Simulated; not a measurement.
Output of an unnamed-code run (abridged):

```
WARN output.stress: scf.convergence.dr2_threshold = 1e-7 eV (the SCF's general default) is looser than the 8e-10 eV advised for a printed stress (1e-10 eV for …
WARN output.stress: scf.exx.energy_threshold = 1e-6 eV is looser than the 8e-8 eV advised for a stress under a hybrid functional (1e-8 eV for each atom of the …
WARN dft: RAYON_NUM_THREADS=1 ignored (pool sized by the plan → 1); use --threads N
Pseudopotentials: kind: paw
Pseudopotential: Ca, paw, valence charge 10
Pseudopotential: Pb, paw, valence charge 14
Pseudopotential: F, paw, valence charge 7
Crystal: 8 atoms, lattice volume = 161.099 Å³
Basis set: ecut = 420 eV, 3143 PW (Γ), exchange–correlation on 90×90×90 points (8 copies of the dense FFT grid, shifted against one another)
Bands: 41, of which v1, the nominal top of the filled ones, is band 33 counted from 1 (32 counted from 0)
Symmetry: 48 space group operations
Space group: Fm-3m (ITA 225), of the structure as read, at distance tolerance 5.4e-5 Å
k-points: 8 of 64
PAW frozen core: Ca, regenerated for the run's functional, and the local potential with it
PAW frozen core: Pb, regenerated for the run's functional, and the local potential with it
PAW frozen core: F, regenerated for the run's functional, and the local potential with it
Initial density: superposition of atomic densities (neutral atoms: chi_scale 0, normalization atom), corrected by the library's trained network
Initial wavefunctions: pseudopotential atomic-orbital guess
Eigensolver: davidson
Functional: x = pbe(κ = 0.804, μ = 0.2195149727645171), c = pbe(β = 0.06672455060314922), warm-up for x = pbe(κ = 0.804, μ = 0.2195149727645171) + 0.25 (exact − pbe) at short range (hse, ω = 0.20786987370883472 Å⁻¹), c = pbe(β = [...]
   [... inner SCF lines left out ...]
SCF 1 stopped early in 3 iterations: F = -18578.287484 eV  dr2 = 2.24e-5
Functional: x = pbe(κ = 0.804, μ = 0.2195149727645171) + 0.25 (exact − pbe) at short range (hse, ω = 0.20786987370883472 Å⁻¹), c = pbe(β = 0.06672455060314922); HSE06 as pw.x's `hse` composes it (authors' and Libxc's form: `xc: wpbeh`)
Exchange kernel: α = 0.2500, screened, ω = 0.2079 Å⁻¹, Wigner–Seitz truncation, v(0) = 1046.7031 eV·Å³, q-mesh 4×4×4, nearest image of the exchange supercell L = 24.43 Å, pair-density grid 25×25×25, without the augmentation charges, whose exchange [...]
SCF 2 stopped early in 6 iterations: F = -18581.467334 eV  dr2 = 9.54e-7
hybrid outer 1: dexx = +3.127e-2 eV, tail = 4.69e-5 eV
Exchange kernel: α = 0.2500, screened, ω = 0.2079 Å⁻¹, Wigner–Seitz truncation, v(0) = 1046.7031 eV·Å³, q-mesh 4×4×4, nearest image of the exchange supercell L = 24.43 Å, pair-density grid 25×25×25, without the augmentation charges, whose exchange [...]
SCF 3 converged in 4 iterations: F = -18581.467543 eV  dr2 = 3.21e-9
hybrid outer 2: dexx = +6.341e-7 eV, tail = 2.58e-8 eV, Δε = 4.58e-3 eV (about 1.19e-4 eV left of the loop's levels), ΔF = 2.43e-2 eV/Å (tail 2.79e-3)
Exchange kernel: α = 0.2500, screened, ω = 0.2079 Å⁻¹, Wigner–Seitz truncation, v(0) = 1046.7031 eV·Å³, q-mesh 4×4×4, nearest image of the exchange supercell L = 24.43 Å, pair-density grid 25×25×25, without the augmentation charges, whose exchange [...]
SCF 4 converged in 2 iterations: F = -18581.467544 eV  dr2 = 3.13e-10
hybrid outer 3: dexx = +3.720e-10 eV, tail = 8.30e-10 eV, Δε = 4.39e-5 eV (about 1.09e-5 eV left of the loop's levels), ΔF = 9.88e-5 eV/Å (tail 1.88e-4)
hybrid SCF converged: 3 outer / 12 inner (+3 warm-up), last move |dexx| = 3.72e-10 eV, tail = 8.30e-10 eV
Stability not checked (fock_operator)
Free energy (F): -18581.467544 eV
Frozen-core exchange: fock
Harris-Foulkes:  -18581.467544 eV  (|F-HF|=3.64e-11)
Internal energy: -18581.467544 eV  (E = F + TS)
E sigma→0 (E₀):  -18581.467544 eV
Fermi energy:    -0.082308 eV
--- Per-component energies (eV) ---
  E_band       = -814.355557
  E_kinetic    = 1817.984035
  E_local      = -7361.803824  (includes V_loc(G=0)·N_el)
  E_nonlocal   = 853.548710
  E_hartree    = 2881.839763
  E_xc         = -662.049929
  E_vxc        = -721.103715  (∫ρ·V_xc dr)
  E_exx        = -219.923628  (= α·E_x^exact, valence–valence)
  E_paw        = -12439.720026  (= ΣΔE_a)
  E_vpaw       = -726.825739  (= ΣTr[D̂ρ^β])
  E_aug_tail   = 0.012441  (compensation charges beyond the density's cutoff)
  E_ewald      = -3451.352589
  E_core_change = -0.002501  (= ΣΔE_core)
  E_smearing   = -0.000000  (= −TS)
  E_closure    = 0.000005  (closes the sum)
  Σ components = -18581.467544   (vs F -18581.467544, Δ=0.00e0)
--- Forces (eV/Å), atoms counted from 1 ---
  atom   1  Ca     0.00000000     0.00000000    -0.00000000
  atom   2  Pb     0.00000000     0.00000000     0.00000000
  atom   3  F     -0.00000000    -0.00000000     0.31618897
  atom   4  F     -0.00000000     0.00000000    -0.31618897
  atom   5  F      0.31618897     0.00000000    -0.00000000
  atom   6  F     -0.31618897    -0.00000000     0.00000000
  atom   7  F     -0.00000000     0.31618897     0.00000000
  atom   8  F      0.00000000    -0.31618897     0.00000000
  max |Σ_I F_I| component: 5.57e-17 eV/Å
--- Stress (GPa, compression-positive) ---
       -0.752008       0.000000      -0.000000
       -0.000000      -0.752008       0.000000
        0.000000       0.000000      -0.752008
  P = ⅓ Tr σ = -0.7520 GPa (-7.520 kbar)
  The stress holds the Pulay correction. Without it, at fixed plane waves, as pw.x and ABINIT print it: P = -0.9689 GPa
--- Band table (eV; the first three rows and the last of 8) ---
  k-point 0: bands = ["-40.5808", "-24.6128", "-24.4238", "-24.4238", "-24.3345", "-24.3345", "-24.3345", "-19.9598", "-19.9598", "-19.9598", "-17.1074", "-17.1074", "-17.1074", "-16.8755", "-16.8755", "-8.7336", "-5.3493", "-5.3493", "-5.3493", [...]
  k-point 1: bands = ["-40.5808", "-24.6703", "-24.5155", "-24.5155", "-24.2656", "-24.2313", "-24.2313", "-19.9990", "-19.9990", "-19.9824", "-17.1071", "-17.1071", "-17.1071", "-16.8346", "-16.8346", "-8.5793", "-5.5313", "-5.4610", "-5.4610", [...]
  k-point 2: bands = ["-40.5808", "-24.7127", "-24.5641", "-24.5641", "-24.2117", "-24.1710", "-24.1710", "-20.0377", "-20.0377", "-20.0051", "-17.1068", "-17.1067", "-17.1067", "-16.7944", "-16.7944", "-8.4034", "-5.7385", "-5.5641", "-5.5641", [...]
  k-point 7: bands = ["-40.5808", "-24.6519", "-24.4832", "-24.4457", "-24.3400", "-24.3400", "-24.1833", "-20.0269", "-19.9573", "-19.9573", "-17.1068", "-17.1068", "-17.1062", "-16.8855", "-16.8215", "-8.5622", "-5.6168", "-5.2285", "-5.2285", [...]
```

The structure:

```xyz
8
Lattice="0.0000 4.3187 4.3187 4.3187 0.0000 4.3187 4.3187 4.3187 0.0000" Properties=species:S:1:pos:R:3 pbc="T T T"
Ca     4.3187     4.3187     4.3187
Pb     0.0000     0.0000     0.0000
F      4.3187     4.3187     6.5655
F      4.3187     4.3187     2.0719
F      6.5655     4.3187     4.3187
F      2.0719     4.3187     4.3187
F      4.3187     6.5655     4.3187
F      4.3187     2.0719     4.3187
```

**Question.** Reconstruct the input of this run.

**Answer.** Other spellings and defaults could give the same log, and not every line can be read from it. The input that was run (DFT, HSE06, plane waves, default PAW files made with PBE):

Input for the unnamed code:
```yaml
# CaPbF6
crystal:
  lattice:
    - [0.00000000, 4.31871200, 4.31871200]
    - [4.31871200, 0.00000000, 4.31871200]
    - [4.31871200, 4.31871200, 0.00000000]
  atoms:
    - { symbol: Ca, position: [0.50000000, 0.50000000, 0.50000000] }
    - { symbol: Pb, position: [0.00000000, 0.00000000, 0.00000000] }
    - { symbol: F, position: [0.76012000, 0.76012000, 0.23988000] }
    - { symbol: F, position: [0.23988000, 0.23988000, 0.76012000] }
    - { symbol: F, position: [0.23988000, 0.76012000, 0.76012000] }
    - { symbol: F, position: [0.76012000, 0.23988000, 0.23988000] }
    - { symbol: F, position: [0.76012000, 0.23988000, 0.76012000] }
    - { symbol: F, position: [0.23988000, 0.76012000, 0.23988000] }
basis:
  ecutwfc: 420.0 eV
kpoints:
  mp_grid: { grid: [4, 4, 4] }
hamiltonian:
  xc: hse06
  pseudopotentials: { kind: paw }
scf:
  occupations: { method: gaussian, width: 0.01 eV }
output:
  forces: true
  eigenvalues: true
  stress: true
```

The starting cell comes from a database of computed structures (which also holds hypothetical and non-ambient phases and stackings), without a prior relaxation at this level. Its lattice was rescaled by a random factor within 2.5 % of one. Spin-orbit coupling is off. The unnamed code's pressure includes its estimate of the finite-basis (Pulay) stress.

The unnamed code is a quantum-chemistry and plane-wave program.
